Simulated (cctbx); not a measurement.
**What is wrong with this refinement?**

Cell a = 11.6600 Å, b = 11.6600 Å, c = 16.1620 Å, α = 90.00°, β = 90.00°, γ = 90.00°; space group I4/mmm (no. 139).

The data are simulated with cctbx, not measured: Mo Kα, λ = 0.71073 Å, to d = 0.65 Å, 50 % of the full sphere, strongest reflection 20000 counts, noise from counting, a 1.5 % proportional error and a noise floor of 4 counts (s.d.); no absorption.

An isotropic refinement with weights 1/σ² prints:

```text
Rint 0.028, 1230 unique reflections to 0.65 A
cycle     R1     wR2    GooF  max shift (A)
   1  0.0777  0.2204  10.556   0.35439
   6  0.0114  0.0296   1.416   0.00000
final R1 0.0114 wR2 0.0296 GooF 1.416  parameters 23  data/parameter 53.5
atom        x        y        z      Ueq    occ   su(xyz)  su(Uiso or U11)
In1    0.62689  0.37311  0.50000   0.0045  1.000  0.00002  0.0001
In2    0.29251  0.70749  0.66992   0.0055  1.000  0.00001  0.0000
Y1     0.00000  0.00000  0.16606   0.0067  1.000  0.00004  0.0001
Y2     0.83608  0.16392  0.50000   0.0064  1.000  0.00002  0.0001
Y3     0.00000  0.34859  0.10208   0.0063  1.000  0.00002  0.0001
Y4     0.00000  0.24789  0.31341   0.0058  1.000  0.00002  0.0001
Ge1    0.50000  0.00000  0.25000   0.0057  1.000  0.00000  0.0001
Si1    0.00000  0.00000  0.38275   0.0091  1.000  0.00011  0.0003
Si2    0.14813  0.50000  0.00000   0.0081  1.000  0.00011  0.0002
Si3    1.00000  0.70045  0.14910   1.0000  1.000  0.00280  0.0378
difference map: max 0.84 min -0.77 rms 0.18
Q1    0.2412  0.2412  0.5000    8    0.89  1.27 A from Y2
Q2    0.0000  0.0000  0.1368    4    0.76  0.47 A from Y1
Q3    0.0000  0.1315  0.0963   16    0.68  1.90 A from Y1
Q4    0.0000  0.1847  0.2504   16    0.64  1.26 A from Y4
Q5    0.1449  0.1449  0.4662   16    0.61  0.63 A from Y2
Q6    0.0000  0.1809  0.4210   16    0.61  1.91 A from Y4
```

**Question.** Can this result stand? If not, what is the likely fault?

Mend it. The fault: spurious atom: Si3. Against the right model at the same level, R1 goes from 0.0100 to 0.0114 and GooF from 0.95 to 1.42 and Si3 takes U = the program's ceiling. A site with no density behind it hides by a very large U or drifts.

The compound is Y11In6Si3Ge. The right model at the same level gives:

```text
Rint 0.028, 1230 unique reflections to 0.65 A
cycle     R1     wR2    GooF  max shift (A)
   1  0.2364  0.4586  21.938   0.07405
   2  0.0100  0.0198   0.946   0.00001
final R1 0.0100 wR2 0.0198 GooF 0.946  parameters 20  data/parameter 61.5
atom        x        y        z      Ueq    occ   su(xyz)  su(Uiso or U11)
In1    0.62689  0.37311  0.50000   0.0046  1.000  0.00001  0.0000
In2    0.29252  0.70748  0.66991   0.0056  1.000  0.00001  0.0000
Y1     0.00000  0.00000  0.16606   0.0068  1.000  0.00002  0.0001
Y2     0.83608  0.16392  0.50000   0.0064  1.000  0.00002  0.0000
Y3     0.00000  0.34858  0.10209   0.0064  1.000  0.00002  0.0000
Y4     0.00000  0.24789  0.31340   0.0058  1.000  0.00002  0.0000
Ge1    0.50000  0.00000  0.25000   0.0058  1.000  0.00000  0.0001
Si1    0.00000  0.00000  0.38274   0.0091  1.000  0.00007  0.0002
Si2    0.14810  0.50000  0.00000   0.0081  1.000  0.00007  0.0001
difference map: max 0.71 min -0.82 rms 0.15
Q1    0.2422  0.2422  0.5000    8    0.77  1.29 A from Y2
Q2    0.0000  0.1974  0.0684   16    0.67  1.84 A from Y3
Q3    0.0000  0.1330  0.0972   16    0.66  1.91 A from Y1
Q4    0.0000  0.1859  0.2503   16    0.64  1.25 A from Y4
Q5    0.0000  0.3347  0.3748   16    0.62  1.42 A from Y4
Q6    0.1103  0.1103  0.0557   16    0.59  0.94 A from In1
```

Isotropic U is held between 0.0001 and 1 Å² by the program, and listed peak heights are interpolated, so they can pass the grid's maximum.

This is a model crystal, built by substitution and not relaxed, with assumed displacement parameters.

Run times and hardware (cctbx, Y11In6Si3Ge), all on 1 thread of Arm Neoverse N1, shared host:

| run | wall time |
| --- | --- |
| refinement | 0.71 s |
| refinement (altered settings) | 0.94 s |

[Middle refinement cycles are left out of these outputs.]

[Logs are printed without paths, hosts, clocks, repeated set-up lines and the standing remarks that a program may print on its own settings, such as how far it seeks lower states.]
